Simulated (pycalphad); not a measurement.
CALPHAD calculation (pycalphad, COST 507 light-alloy database (1999)), 1 atm. These are 1990s assessments: newer ones move some temperatures and phases. Phase fractions are per mole of atoms.

Give the equilibrium state of Sn-39.45Zn (at.%) at 560 K.


```
T = 560.00 K, P = 101325 Pa, N = 1 mol of atoms
G = -30398 J/mol, H = 16294 J/mol, S = 83.38 J/(mol K)  (SER reference)
chemical potentials (J/mol): Sn -33461, Zn -25697
phase             fraction      x(Sn)      x(Zn)
LIQUID              0.9058     0.6684     0.3316
HCP_ZN              0.0942     0.0013     0.9987
```

Give the equilibrium state of Sn-39.45Zn (at.%) at 410 K.


```
T = 410.00 K, P = 101325 Pa, N = 1 mol of atoms
G = -19951 J/mol, H = 3061 J/mol, S = 56.13 J/(mol K)  (SER reference)
chemical potentials (J/mol): Sn -21515, Zn -17551
phase             fraction      x(Sn)      x(Zn)
BCT_A5              0.6079     0.9959     0.0041
HCP_ZN              0.3921   0.000113     0.9999
```

HCP_ZN is hcp (Zn); BCT_A5 is bct (Sn).
